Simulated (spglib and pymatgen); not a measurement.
**Sn4As3: a form to analyse**

A powder of Sn4As3 is trigonal.

Simulated powder pattern, Cu Kα, λ = 1.54184 Å (kinematic, ideal powder, no thermal factors, no anomalous dispersion; the 18 strongest lines at most, above 1 %, up to 2θ = 90°):

```csv
2θ (°),I/Imax (%)
27.87,6.8
29.37,4.5
30.39,100
43.00,33
44.03,37
52.67,4.7
53.81,4.8
54.26,3.6
54.44,19
63.23,10
71.01,11
72.37,1.8
72.51,16
78.08,3.1
78.18,1.5
80.25,10
80.97,6.1
88.74,1.8
```

Problem. What lattice and cell parameters give these lines?

Solution. Centring R, a = b = 4.113 Å, c = 36.492 Å, α = β = 90.00°, γ = 120.00°. Lines: 27.87° (0 1 -1 5), 29.37° (0 0 0 12), 30.39° (1 0 -1 7), 43.00° (0 1 -1 14), 44.03° (1 1 -2 0), 52.67° (0 0 0 21), 53.81° (1 1 -2 12), 54.26° (1 0 -1 19), 54.44° (0 2 -2 7), 63.23° (2 0 -2 14), 71.01° (1 1 -2 21), 72.37° (0 1 -1 26), 72.51° (2 1 -3 7), 78.08° (1 0 -1 28), 78.18° (1 1 -2 24), 80.25° (1 2 -3 14), 80.97° (3 0 -3 0), 88.74° (2 1 -3 19). The structure behind the pattern has space group R-3m, hexagonal axes (No. 166); the lines alone need not fix it.

Coordinates from mp-12531 of the Materials Project (computed, not measured). (spglib and pymatgen; tolerance 0.01 Å.)
